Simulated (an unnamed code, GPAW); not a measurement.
## Geometry or basis: what sets the conductance of methylbenzenedithiol between two Al chains

Aim: the conductance of methylbenzenedithiol between two Al chains after relaxation, and whether geometry, basis or functional moves it most.

Program: GPAW 26.7.0 and the unnamed code. Level of theory: unnamed-code plane waves; relaxation of the junction with the lead ends held, in the first sound run; inputs show where later runs differ. Results are calculated unless marked as measured.

### Step 1. The structure

The cell holds 29 atoms: 14 Al, 2 S, 7 C and 6 H. Cell: a = 16.366 Å, b = 11.189 Å, c = 39.071 Å, α = 90.0°, β = 90.0°, γ = 90.0°. Regions: left lead, 7 atoms (7 Al); channel, 15 atoms (2 S, 7 C and 6 H); right lead, 7 atoms (7 Al). Vacuum lies along a and b. The structure is stacked along c, and the current runs across the ab planes.

### Step 2. Relaxing the atoms

Transmission follows bond lengths closely, so the atoms between the held lead ends are relaxed first, from a slightly shaken start that lets symmetry break.

Input file input.yaml:

```yaml
crystal:
  lattice:
    - [16.3662195091, 0.0, 0.0]
    - [0.0, 11.1887076574, 0.0]
    - [0.0, 0.0, 39.0711640444]
  atoms:
    - { symbol: Al, position: [0.5, 0.5, 0.0307131878] }
    - { symbol: Al, position: [0.5, 0.5, 0.0921395635] }
    - { symbol: Al, position: [0.5, 0.5, 0.1535659391] }
    - { symbol: Al, position: [0.5, 0.5, 0.2149923148] }
    - { symbol: Al, position: [0.5, 0.5, 0.2764186905] }
    - { symbol: Al, position: [0.4992816853, 0.5001338503, 0.3377182282] }
    - { symbol: Al, position: [0.4996921047, 0.5001678904, 0.3990981341] }
    - { symbol: S, position: [0.6021725755, 0.3912218508, 0.4194633381] }
    - { symbol: C, position: [0.5966064472, 0.3835010555, 0.4638263165] }
    - { symbol: H, position: [0.4628427535, 0.3736375016, 0.4675321083] }
    - { symbol: H, position: [0.7271143606, 0.3827880301, 0.4694596964] }
    - { symbol: C, position: [0.5239173058, 0.3810652948, 0.4821191394] }
    - { symbol: C, position: [0.6720723457, 0.3900119528, 0.4835695814] }
    - { symbol: C, position: [0.5214263878, 0.3675800189, 0.5160075042] }
    - { symbol: C, position: [0.6733940604, 0.3832233528, 0.5196672073] }
    - { symbol: H, position: [0.8012730758, 0.3788829313, 0.5191212321] }
    - { symbol: H, position: [0.4611577058, 0.367843703, 0.5313833399] }
    - { symbol: C, position: [0.5918734509, 0.3730230855, 0.5369161369] }
    - { symbol: C, position: [0.7513791775, 0.3721844586, 0.5377601318] }
    - { symbol: H, position: [0.7512145761, 0.2935484357, 0.5538930993] }
    - { symbol: H, position: [0.7533230766, 0.4509142751, 0.5543983747] }
    - { symbol: S, position: [0.5855213557, 0.3657214049, 0.5815485311] }
    - { symbol: Al, position: [0.5001156411, 0.5029493374, 0.6011895902] }
    - { symbol: Al, position: [0.4988766535, 0.5043295575, 0.6635175282] }
    - { symbol: Al, position: [0.5, 0.5, 0.7235813095] }
    - { symbol: Al, position: [0.5, 0.5, 0.7850076852] }
    - { symbol: Al, position: [0.5, 0.5, 0.8464340609] }
    - { symbol: Al, position: [0.5, 0.5, 0.9078604365] }
    - { symbol: Al, position: [0.5, 0.5, 0.9692868122] }
kpoints:
  mp_grid: { grid: [1, 1, 2] }
hamiltonian:
  xc: pbe
scf:
  occupations: { method: fermi_dirac, width: 0.1 }
relax:
  f_tol: 0.03
  max_steps: 80
  constraints: [{ sites: [0, 1, 2, 3, 4, 24, 25, 26, 27, 28] }]
```

Launch:

```console
$ dft run input.yaml --threads 4 --pin off --max-ram 8192MiB --backend cpu --events-out ev --progress --plain --runs-dir out
```

Numbers of over 12 decimals in the logs are rounded to 6 here.

The log of the run:

```text
Engine: dft, aarch64-unknown-linux-gnu
Pseudopotentials: kind: paw
Pseudopotential: Al, paw, valence charge 3, recommended cutoff 420 eV (normal), Al.paw
Pseudopotential: S, paw, valence charge 6, recommended cutoff 420 eV (normal), S.paw
Pseudopotential: C, paw, valence charge 4, recommended cutoff 420 eV (normal), C.paw
Pseudopotential: H, paw, valence charge 1, recommended cutoff 420 eV (normal), H.paw
Functional definition: PBE
  parameter kappa = 0.804
  parameter beta = 0.066725
  exchange = pbe_x(kappa = kappa, mu = beta*pi^2/3)
  correlation = pbe_c(beta = beta)
Crystal: 29 atoms, lattice volume = 7154.588 Å³
Basis set: ecut = 420 eV, 139865 PW (Γ), exchange–correlation on 240×150×540 points (8 copies of the dense FFT grid, shifted against one another)
Bands: 73, of which v1, the nominal top of the filled ones, is band 44 counted from 1 (43 counted from 0)
Symmetry: 1 space group operations
Space group: P1 (ITA 1), of the structure as read, at distance tolerance 1.9e-4 Å
k-points: 2
Non-local potential: Al, projectors of the file, l = 0: 2, l = 1: 2, l = 2: 1
Non-local potential: S, projectors of the file, l = 0: 2, l = 1: 2, l = 2: 2
Non-local potential: C, projectors of the file, l = 0: 2, l = 1: 2, l = 2: 1
Non-local potential: H, projectors of the file, l = 0: 2, l = 1: 1
PAW form: soft (Blöchl's): semilocal exchange-correlation on the pseudo side does not see the compensation charge
PAW one-centre angular grid: Al, 110 points (default); XC on 64 Gauss nodes
PAW one-centre angular grid: S, 110 points (default); XC on 64 Gauss nodes
PAW one-centre angular grid: C, 110 points (default); XC on 64 Gauss nodes
PAW one-centre angular grid: H, 110 points (default); XC on 64 Gauss nodes
Initial density: superposition of atomic densities (neutral atoms: chi_scale 0, normalization atom), corrected by the library's trained network
Initial wavefunctions: pseudopotential atomic-orbital guess
Functional: x = pbe(κ = 0.804, μ = 0.219515), c = pbe(β = 0.066725)
SCF iter   1: F=—  HF=-11155.048016 eV  |F-HF|=—  |Δ(HF+E_count)|=         —  Δρ=1.97e-3  dr2=1.37e0  ethr=1.77e-3  ⟨swp⟩=19.5  Hψ=1192  notcnv=0  defer=2
preconditioner: auto → LDOS  [metal: Δε(μ)=0.120 eV  Ē_g=5.908 eV  σ=0.100 eV  W_gap=0.28  n_scr=270 (ndim 8)  ℏωp=3.7 eV  f_vac=0.789  D(μ)=22.76/eV (n_scr^D=60)  β→1.0]
SCF iter   2: F=—  HF=-11154.974229 eV  |F-HF|=—  |Δ(HF+E_count)|=   7.38e-2  Δρ=9.43e-4  dr2=1.49e-1  ethr=1.56e-3  ⟨swp⟩=3.0  Hψ=217  notcnv=0  defer=6
SCF iter   3: F=—  HF=-11155.000704 eV  |F-HF|=—  |Δ(HF+E_count)|=   2.65e-2  Δρ=1.00e-3  dr2=1.50e-1  ethr=1.69e-4  ⟨swp⟩=3.0  Hψ=283  notcnv=0  defer=6
SCF iter   4: F=—  HF=-11154.969003 eV  |F-HF|=—  |Δ(HF+E_count)|=   3.17e-2  Δρ=2.48e-4  dr2=1.66e-2  ethr=1.69e-4  ⟨swp⟩=3.0  Hψ=292  notcnv=0  defer=6
SCF iter   5: F=—  HF=-11154.968470 eV  |F-HF|=—  |Δ(HF+E_count)|=   5.33e-4  Δρ=1.56e-4  dr2=4.08e-3  ethr=1.88e-5  ⟨swp⟩=2.0  Hψ=208  notcnv=0  defer=6
SCF iter   6: F=—  HF=-11154.968092 eV  |F-HF|=—  |Δ(HF+E_count)|=   3.78e-4  Δρ=7.12e-5  dr2=1.02e-3  ethr=4.63e-6  ⟨swp⟩=2.0  Hψ=211  notcnv=0  defer=6
SCF iter   7: F=—  HF=-11154.968122 eV  |F-HF|=—  |Δ(HF+E_count)|=   2.95e-5  Δρ=3.65e-5  dr2=1.97e-4  ethr=1.16e-6  ⟨swp⟩=2.0  Hψ=213  notcnv=0  defer=6
SCF iter   8: F=—  HF=-11154.968125 eV  |F-HF|=—  |Δ(HF+E_count)|=   2.62e-6  Δρ=1.75e-5  dr2=4.55e-5  ethr=2.23e-7  ⟨swp⟩=2.0  Hψ=227  notcnv=0  defer=6
SCF iter   9: F=-11154.968135 eV  HF=-11154.968135 eV  |F-HF|=2.56e-7  |Δ(HF+E_count)|=   1.03e-5  Δρ=6.99e-6  dr2=9.44e-6  ethr=2.56e-8  ⟨swp⟩=5.0  Hψ=438  notcnv=0
SCF 1 converged in 9 iterations: F = -11154.968135 eV  dr2 = 9.44e-6
  greatest PAW one-centre occupation: 0.859 electrons in one spin orbital (limit 2), on the S atom at site 7 (counted from 0), in its partial waves of l = 0
relax step   1: F+E_penalty+E_count = -11154.96813509 eV  Δ(F+E_penalty+E_count) = +0.000e0 eV  max|allowed force component| = 4.377e0 eV/Å  Δτ_max = 0.0000 Å  (9 SCF iters, dr2 threshold 2.25e-5 eV, accepted)
Initial density: handed on by an earlier stage of this run
Initial wavefunctions: those handed on with the density
iter 1 solved again at ethr=1.46e-3 eV; its pass at ethr=3.10e-3 eV (dr2=1.28e0 eV) is discarded
SCF iter   1: F=—  HF=-11155.996373 eV  |F-HF|=—  |Δ(HF+E_count)|=         —  Δρ=2.94e-3  dr2=1.26e0  ethr=1.46e-3  ⟨swp⟩=1.0  Hψ=668  notcnv=0  defer=9
preconditioner: auto → LDOS  [metal: Δε(μ)=0.068 eV  Ē_g=5.872 eV  σ=0.100 eV  W_gap=0.17  n_scr=270 (ndim 8)  ℏωp=3.7 eV  f_vac=0.792  D(μ)=21.31/eV (n_scr^D=44)  β→1.0]
SCF iter   2: F=—  HF=-11155.887915 eV  |F-HF|=—  |Δ(HF+E_count)|=   1.08e-1  Δρ=1.27e-3  dr2=2.05e-1  ethr=1.43e-3  ⟨swp⟩=3.0  Hψ=301  notcnv=0  defer=9
SCF iter   3: F=—  HF=-11155.852048 eV  |F-HF|=—  |Δ(HF+E_count)|=   3.59e-2  Δρ=7.01e-4  dr2=8.21e-2  ethr=2.32e-4  ⟨swp⟩=2.5  Hψ=273  notcnv=0  defer=9
SCF iter   4: F=—  HF=-11155.839743 eV  |F-HF|=—  |Δ(HF+E_count)|=   1.23e-2  Δρ=2.60e-4  dr2=1.72e-2  ethr=9.33e-5  ⟨swp⟩=3.0  Hψ=307  notcnv=0  defer=6
SCF iter   5: F=—  HF=-11155.838047 eV  |F-HF|=—  |Δ(HF+E_count)|=   1.70e-3  Δρ=1.03e-4  dr2=1.94e-3  ethr=1.95e-5  ⟨swp⟩=2.0  Hψ=200  notcnv=0  defer=6
SCF iter   6: F=—  HF=-11155.838034 eV  |F-HF|=—  |Δ(HF+E_count)|=   1.25e-5  Δρ=5.36e-5  dr2=4.54e-4  ethr=2.20e-6  ⟨swp⟩=2.0  Hψ=210  notcnv=0  defer=6
SCF iter   7: F=-11155.838050 eV  HF=-11155.838069 eV  |F-HF|=1.93e-5  |Δ(HF+E_count)|=   3.49e-5  Δρ=2.01e-5  dr2=7.87e-5  ethr=1.14e-7  ⟨swp⟩=4.0  Hψ=564  notcnv=0
SCF 2 converged in 7 iterations: F = -11155.838050 eV  dr2 = 7.87e-5
  greatest PAW one-centre occupation: 0.861 electrons in one spin orbital (limit 2), on the S atom at site 7 (counted from 0), in its partial waves of l = 0
relax step   2: F+E_penalty+E_count = -11155.83804975 eV  Δ(F+E_penalty+E_count) = -8.699e-1 eV  max|allowed force component| = 1.525e0 eV/Å  Δτ_max = 0.1945 Å  (7 SCF iters, dr2 threshold 1.00e-4 eV, accepted)
iter 1 solved again at ethr=6.13e-4 eV; its pass at ethr=3.10e-3 eV (dr2=5.39e-1 eV) is discarded
SCF iter   1: F=—  HF=-11156.263388 eV  |F-HF|=—  |Δ(HF+E_count)|=         —  Δρ=1.39e-3  dr2=4.71e-1  ethr=6.13e-4  ⟨swp⟩=2.0  Hψ=626  notcnv=0  defer=6
preconditioner: auto → LDOS  [metal: Δε(μ)=0.057 eV  Ē_g=5.825 eV  σ=0.100 eV  W_gap=0.14  n_scr=270 (ndim 8)  ℏωp=3.7 eV  f_vac=0.792  D(μ)=20.13/eV (n_scr^D=44)  β→1.0]
SCF iter   2: F=—  HF=-11156.225714 eV  |F-HF|=—  |Δ(HF+E_count)|=   3.77e-2  Δρ=6.24e-4  dr2=6.32e-2  ethr=5.35e-4  ⟨swp⟩=3.0  Hψ=258  notcnv=0  defer=6
[...]
relax step  49: F+E_penalty+E_count = -11156.76808796 eV  Δ(F+E_penalty+E_count) = -1.105e-3 eV  max|allowed force component| = 9.645e-2 eV/Å  Δτ_max = 0.1954 Å  (8 SCF iters, dr2 threshold 3.44e-6 eV, accepted)
relax step  50: F+E_penalty+E_count = -11156.76887097 eV  Δ(F+E_penalty+E_count) = -7.830e-4 eV  max|allowed force component| = 7.435e-2 eV/Å  Δτ_max = 0.0384 Å  (5 SCF iters, dr2 threshold 9.30e-6 eV, accepted)
relax step  51: F+E_penalty+E_count = -11156.77096981 eV  Δ(F+E_penalty+E_count) = -2.099e-3 eV  max|allowed force component| = 4.548e-2 eV/Å  Δτ_max = 0.1359 Å  (8 SCF iters, dr2 threshold 3.28e-6 eV, accepted)
relax step  52: F+E_penalty+E_count = -11156.77217983 eV  Δ(F+E_penalty+E_count) = -1.210e-3 eV  max|allowed force component| = 5.123e-2 eV/Å  Δτ_max = 0.1414 Å  (10 SCF iters, accepted)
relax step  53: F+E_penalty+E_count = -11156.77282395 eV  Δ(F+E_penalty+E_count) = -6.441e-4 eV  max|allowed force component| = 4.594e-2 eV/Å  Δτ_max = 0.1408 Å  (9 SCF iters, dr2 threshold 9.82e-7 eV, accepted)
relax step  54: F+E_penalty+E_count = -11156.77329733 eV  Δ(F+E_penalty+E_count) = -4.734e-4 eV  max|allowed force component| = 3.094e-2 eV/Å  Δτ_max = 0.0211 Å  (6 SCF iters, dr2 threshold 1.70e-6 eV, accepted)
relax step  55: F+E_penalty+E_count = -11156.77370432 eV  Δ(F+E_penalty+E_count) = -4.070e-4 eV  max|allowed force component| = 1.927e-2 eV/Å  Δτ_max = 0.0443 Å  (8 SCF iters, accepted)
relax step  56: F+E_penalty+E_count = -11156.77393529 eV  Δ(F+E_penalty+E_count) = -2.310e-4 eV  max|allowed force component| = 2.064e-2 eV/Å  Δτ_max = 0.0705 Å  (9 SCF iters, accepted)
SCF iter   1: F=—  HF=-11156.781871 eV  |F-HF|=—  |Δ(HF+E_count)|=         —  Δρ=8.32e-4  dr2=3.04e-2  ethr=3.50e-4  ⟨swp⟩=5.0  Hψ=402  notcnv=0  defer=5
preconditioner: auto → LDOS  [metal: Δε(μ)=0.124 eV  Ē_g=5.690 eV  σ=0.100 eV  W_gap=0.30  n_scr=270 (ndim 8)  ℏωp=3.6 eV  f_vac=0.793  D(μ)=18.76/eV (n_scr^D=36)  β→1.0]
SCF iter   2: F=—  HF=-11156.779451 eV  |F-HF|=—  |Δ(HF+E_count)|=   2.42e-3  Δρ=3.27e-4  dr2=1.45e-2  ethr=3.46e-5  ⟨swp⟩=3.0  Hψ=268  notcnv=0  defer=5
SCF iter   3: F=—  HF=-11156.774579 eV  |F-HF|=—  |Δ(HF+E_count)|=   4.87e-3  Δρ=8.05e-5  dr2=8.84e-4  ethr=1.65e-5  ⟨swp⟩=3.0  Hψ=208  notcnv=0  defer=5
SCF iter   4: F=—  HF=-11156.774419 eV  |F-HF|=—  |Δ(HF+E_count)|=   1.60e-4  Δρ=3.84e-5  dr2=2.18e-4  ethr=1.00e-6  ⟨swp⟩=2.0  Hψ=216  notcnv=0  defer=5
SCF iter   5: F=—  HF=-11156.774380 eV  |F-HF|=—  |Δ(HF+E_count)|=   3.85e-5  Δρ=1.03e-5  dr2=1.34e-5  ethr=2.48e-7  ⟨swp⟩=2.0  Hψ=202  notcnv=0  defer=5
SCF iter   6: F=—  HF=-11156.774019 eV  |F-HF|=—  |Δ(HF+E_count)|=   3.61e-4  Δρ=4.04e-6  dr2=1.86e-6  ethr=1.52e-8  ⟨swp⟩=2.0  Hψ=217  notcnv=0  defer=5
SCF iter   7: F=—  HF=-11156.774022 eV  |F-HF|=—  |Δ(HF+E_count)|=   3.58e-6  Δρ=1.87e-6  dr2=4.49e-7  ethr=2.11e-9  ⟨swp⟩=2.0  Hψ=216  notcnv=0  defer=5
SCF iter   8: F=-11156.774023 eV  HF=-11156.774023 eV  |F-HF|=2.40e-8  |Δ(HF+E_count)|=   7.89e-7  Δρ=8.26e-7  dr2=9.06e-8  ethr=1.14e-10  ⟨swp⟩=4.0  Hψ=571  notcnv=0
SCF 57 converged in 8 iterations: F = -11156.774023 eV  dr2 = 9.06e-8
relax step  57: F+E_penalty+E_count = -11156.77402311 eV  Δ(F+E_penalty+E_count) = -8.781e-5 eV  max|allowed force component| = 1.269e-2 eV/Å  Δτ_max = 0.0600 Å  (8 SCF iters, accepted)
SCF converged after 8 iterations
Free energy (F): -11156.774023 eV
Harris-Foulkes:  -11156.774023 eV  (|F-HF|=2.40e-8)
Internal energy: -11156.160246 eV  (E = F + TS)
E sigma→0 (E₀):  -11156.467135 eV
Entropy (-TS):   -0.613777 eV (-21.165 meV/atom)
Fermi energy:    -3.552053 eV
--- Per-component energies (eV) ---
  E_band       = -815.336699
  E_kinetic    = 1192.293511
  E_local      = -13473.235030  (includes V_loc(G=0)·N_el)
  E_nonlocal   = 418.041224
  E_hartree    = 6083.611103
  E_xc         = -1096.858374
  E_vxc        = -1005.615026  (∫ρ·V_xc dr)
  E_paw        = -8442.987976  (= ΣΔE_a)
  E_vpaw       = -114.027850  (= ΣTr[D̂ρ^β])
  E_aug_tail   = -0.008164  (compensation charges beyond the density's cutoff)
  E_ewald      = 4162.983459
  E_smearing   = -0.613777  (= −TS)
  E_closure    = 0.000000  (closes the sum)
  Σ components = -11156.774023   (vs F -11156.774023, Δ=0.00e0)
--- Forces (eV/Å), atoms counted from 1 ---
  atom   1  Al    -0.00256831    -0.00297438    -0.02029808
  atom   2  Al     0.02746570     0.03008563    -0.05137132
  atom   3  Al    -0.06694106    -0.07097624    -0.06781705
  atom   4  Al     0.06145388     0.06573206    -0.28813162
  atom   5  Al    -0.01020066    -0.01293815     0.77348516
  atom   6  Al     0.00009279     0.00007551    -0.00331112
  atom   7  Al    -0.00283528    -0.00426711     0.00069049
  atom   8  S     -0.00213776     0.00396094     0.00477904
  atom   9  C      0.00770033    -0.00261926    -0.00522996
  atom  10  H      0.00137641    -0.00047031     0.00016642
  atom  11  H     -0.00038820    -0.00041381    -0.00091252
  atom  12  C     -0.00229363     0.00098440     0.00148868
  atom  13  C     -0.00140729     0.00071736     0.00325277
  atom  14  C     -0.00076714     0.00510416    -0.00182470
  atom  15  C     -0.00280580     0.00289697    -0.00290788
  atom  16  H     -0.00107322    -0.00094324    -0.00006801
  atom  17  H      0.00129283    -0.00050400     0.00170172
  atom  18  C     -0.00494229    -0.01268613     0.00797226
  atom  19  C      0.00324852     0.00187085     0.00034107
  atom  20  H      0.00038328    -0.00244429     0.00057922
  atom  21  H      0.00002631     0.00037533    -0.00041264
  atom  22  S      0.00581995     0.00682240    -0.00877937
  atom  23  Al    -0.00326726    -0.00263946     0.00640466
  atom  24  Al     0.00587098     0.00480714     0.00145186
  atom  25  Al    -0.03551927    -0.02454304    -0.89800930
  atom  26  Al    -0.01652629    -0.01759503     0.36739609
  atom  27  Al     0.07127026     0.05937840     0.10610289
  atom  28  Al    -0.04061193    -0.03182459     0.04561217
  atom  29  Al     0.00837750     0.00499073     0.02766610
  max |Σ_I F_I| component: 9.34e-5 eV/Å
--- Relaxed structure (57 steps of the walk, 57 accepted, 0 SCFs on fresh bases) ---
  F+E_penalty+E_count = -11156.77402311 eV   max|allowed force component| = 1.269e-2 eV/Å
  atoms:
    - { symbol: Al, position: [0.5, 0.5, 0.0307131878] }
    - { symbol: Al, position: [0.5, 0.5, 0.0921395635] }
    - { symbol: Al, position: [0.5, 0.5, 0.1535659391] }
    - { symbol: Al, position: [0.5, 0.5, 0.214992] }
    - { symbol: Al, position: [0.5, 0.5, 0.2764186905] }
    - { symbol: Al, position: [0.569360, 0.603500, 0.326910] }
    - { symbol: Al, position: [0.525867, 0.549167, 0.389311] }
    - { symbol: S, position: [0.576461, 0.653200, 0.433588] }
    - { symbol: C, position: [0.527785, 0.597231, 0.471136] }
    - { symbol: H, position: [0.406112, 0.577678, 0.449878] }
    - { symbol: H, position: [0.639211, 0.610216, 0.500195] }
    - { symbol: C, position: [0.444500, 0.568061, 0.472541] }
    - { symbol: C, position: [0.574446, 0.587348, 0.501088] }
    - { symbol: C, position: [0.410039, 0.528767, 0.503049] }
    - { symbol: C, position: [0.540639, 0.549439, 0.532184] }
    - { symbol: H, position: [0.656945, 0.566184, 0.557993] }
    - { symbol: H, position: [0.345307, 0.506002, 0.503919] }
    - { symbol: C, position: [0.456918, 0.519197, 0.533058] }
    - { symbol: C, position: [0.593292, 0.542109, 0.563465] }
    - { symbol: H, position: [0.593261, 0.451093, 0.574412] }
    - { symbol: H, position: [0.571651, 0.603959, 0.583652] }
    - { symbol: S, position: [0.403970, 0.465004, 0.569645] }
    - { symbol: Al, position: [0.466435, 0.481930, 0.620381] }
    - { symbol: Al, position: [0.412884, 0.399083, 0.678153] }
    - { symbol: Al, position: [0.5, 0.5, 0.7235813095] }
    - { symbol: Al, position: [0.5, 0.5, 0.7850076852] }
    - { symbol: Al, position: [0.5, 0.5, 0.846434] }
    - { symbol: Al, position: [0.5, 0.5, 0.9078604365] }
    - { symbol: Al, position: [0.5, 0.5, 0.9692868122] }
```

Run time: 21 min. Hardware: 4 threads of Arm Neoverse V1, shared host; peak memory 6.9 GiB; 81 min of CPU time.

The steps of the relaxation (22 of 57):

| step | energy less that of the first step (eV) | largest force component (eV/Å) |
| --- | --- | --- |
| 1 | 0.0000 | 4.3766 |
| 4 | -1.4101 | 0.3290 |
| 6 | -1.4979 | 0.0916 |
| 9 | -1.5843 | 0.0584 |
| 12 | -1.6479 | 0.0826 |
| 14 | -1.6640 | 0.1154 |
| 17 | -1.6795 | 0.0679 |
| 20 | -1.6869 | 0.1084 |
| 22 | -1.6907 | 0.0283 |
| 25 | -1.6996 | 0.0836 |
| 28 | -1.7172 | 0.0454 |
| 30 | -1.7272 | 0.0482 |
| 33 | -1.7413 | 0.1135 |
| 36 | -1.7546 | 0.2276 |
| 38 | -1.7666 | 0.1971 |
| 41 | -1.7800 | 0.0746 |
| 44 | -1.7914 | 0.0313 |
| 46 | -1.7953 | 0.0511 |
| 49 | -1.8000 | 0.0965 |
| 52 | -1.8040 | 0.0512 |
| 54 | -1.8052 | 0.0309 |
| 57 | -1.8059 | 0.0127 |

The atoms that moved most (Å):

| atom | dx | dy | dz | length |
| --- | --- | --- | --- | --- |
| H21 | -2.973 | 1.712 | 1.143 | 3.616 |
| H16 | -2.362 | 2.096 | 1.519 | 3.504 |
| C19 | -2.587 | 1.901 | 1.004 | 3.364 |
| H20 | -2.585 | 1.763 | 0.802 | 3.230 |
| S22 | -2.971 | 1.111 | -0.465 | 3.206 |
| H11 | -1.439 | 2.545 | 1.201 | 3.160 |
| S8 | -0.421 | 2.931 | 0.552 | 3.012 |
| C15 | -2.173 | 1.860 | 0.489 | 2.901 |

Numbers from this step:

| Item | Value |
| --- | --- |
| free energy | -11156.7740 eV |
| smearing term TS | 0.6138 eV |
| symmetry operations | 1 |

The relaxation lowered the energy of the cell by 1.81 eV.

(Part 1 of 4 ends here.)

[Logs are printed without paths, hosts, clocks, repeated set-up lines and the standing remarks that a program may print on its own settings, such as how far it seeks lower states.]

[Hosts, paths, dates, database ids (printed as entryN), source tags and the programs' standing remarks are cut or masked in the printed files.]
